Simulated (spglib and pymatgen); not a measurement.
Space group P-1 (No. 2); a = 5.0846 Å, b = 5.1034 Å, c = 12.7044 Å, α = 89.03°, β = 88.50°, γ = 61.03°

| atom | site | symmetry | x | y | z |
|---|---|---|---|---|---|
| Zr | 2i | 1 | 0.3335 | 0.3373 | 0.2928 |
| Zr | 2i | 1 | 0.9971 | 0.0040 | 0.3768 |
| Zr | 2i | 1 | 0.3324 | 0.3335 | 0.0424 |
| V | 2i | 1 | 0.8315 | 0.3353 | 0.1676 |
| V | 2i | 1 | 0.3355 | 0.3279 | 0.6658 |
| V | 1a | -1 | 0.0000 | 0.0000 | 0.0000 |
| V | 1g | -1 | 0.0000 | 0.5000 | 0.5000 |
| V | 2i | 1 | 0.3320 | 0.8358 | 0.1675 |
| Fe | 1h | -1 | 0.5000 | 0.5000 | 0.5000 |
| Fe | 2i | 1 | 0.1674 | 0.1649 | 0.8326 |
| Fe | 1f | -1 | 0.5000 | 0.0000 | 0.5000 |

Q: Expand the sites to the full conventional cell.

A: 18 atoms, in fractional coordinates:

```
atom       x       y       z
----  ------  ------  ------
Zr    0.3335  0.3373  0.2928
Zr    0.6665  0.6627  0.7072
Zr    0.0029  0.9960  0.6232
Zr    0.9971  0.0040  0.3768
Zr    0.3324  0.3335  0.0424
Zr    0.6676  0.6665  0.9576
V     0.1685  0.6647  0.8324
V     0.8315  0.3353  0.1676
V     0.3355  0.3279  0.6658
V     0.6645  0.6721  0.3342
V     0.0000  0.0000  0.0000
V     0.0000  0.5000  0.5000
V     0.3320  0.8358  0.1675
V     0.6680  0.1642  0.8325
Fe    0.5000  0.5000  0.5000
Fe    0.1674  0.1649  0.8326
Fe    0.8326  0.8351  0.1674
Fe    0.5000  0.0000  0.5000
```

Coordinates from mp-1215874 of the Materials Project (computed, not measured). Worked out with spglib and pymatgen to 0.01 Å.
